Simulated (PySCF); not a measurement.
Gas-phase reaction: 2 AlH + Al₂O + 3 Cl₂ ⇌ AlCl₃.H₂O + 3 AlCl

Method: PySCF energies plus ideal-gas RRHO corrections (1 bar). † marks an energy on the PBE0/def2-TZVP geometry and frequencies. MP2 and CCSD(T) freeze the core. All species are closed-shell singlets. Adducts (AlCl₃.H₂O) have no counterpoise correction, and HF, PBE, BLYP, B3LYP and PBE0 lack dispersion. AlCl₃.H₂O: computed as isolated molecules; such fragments, hydroxides, amides, oligomers or adducts are transient or little studied in the gas. MP2 isn't extrapolated to the basis-set limit. CCSD(T) isn't extrapolated to the basis-set limit. Warning, large T1 diagnostic: Al₂O (CCSD(T)/def2-SVP†).

LDA/def2-TZVP† gives ΔH°(298 K) = -1444 kJ.

### Question
What do CCSD(T)/def2-TZVPP†, MP2/def2-TZVPP†, CCSD(T)/def2-SVP† give?

### Answer
CCSD(T)/def2-TZVPP†: -1451 kJ; MP2/def2-TZVPP†: -1520 kJ; CCSD(T)/def2-SVP†: -1500 kJ. For scale, ΔH°(298 K) is -1444 kJ at this level, -1450 kJ at ωB97M-V/def2-TZVP†, and runs from -1576 to -1210 kJ over the 20 levels computed.
